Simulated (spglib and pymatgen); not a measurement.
Space group Pnma (No. 62); a = 7.4886 Å, b = 4.5634 Å, c = 7.7816 Å, α = 90.00°, β = 90.00°, γ = 90.00°

```
atom  site  symmetry       x       y       z
----  ----  --------  ------  ------  ------
Nd      4c       .m.  0.0099  0.2500  0.1947
Al      4c       .m.  0.1718  0.2500  0.5798
Au      4c       .m.  0.2026  0.7500  0.4070
```

The cell is strained by -2 % along [110]; perpendicular directions and fractional coordinates are kept.

Problem. What space group results, and how do the sites split?

Solution. Monoclinic, point group 2/m (order 4, from 8), Pearson symbol mP12. (No energy is implied.) Sites in one of the equivalent settings:

Space group P2₁/c (No. 14); a = 4.5388 Å, b = 7.7816 Å, c = 7.3797 Å, α = γ = 90.00°, β = 91.03°

```
atom  site  symmetry       x       y       z
----  ----  --------  ------  ------  ------
Nd      4e         1  0.2500  0.8053  0.0099
Al      4e         1  0.2500  0.4202  0.1718
Au      4e         1  0.2500  0.0930  0.2974
```

Coordinates from mp-1101773 of the Materials Project (computed, not measured). By spglib and pymatgen, symprec 0.01 Å.
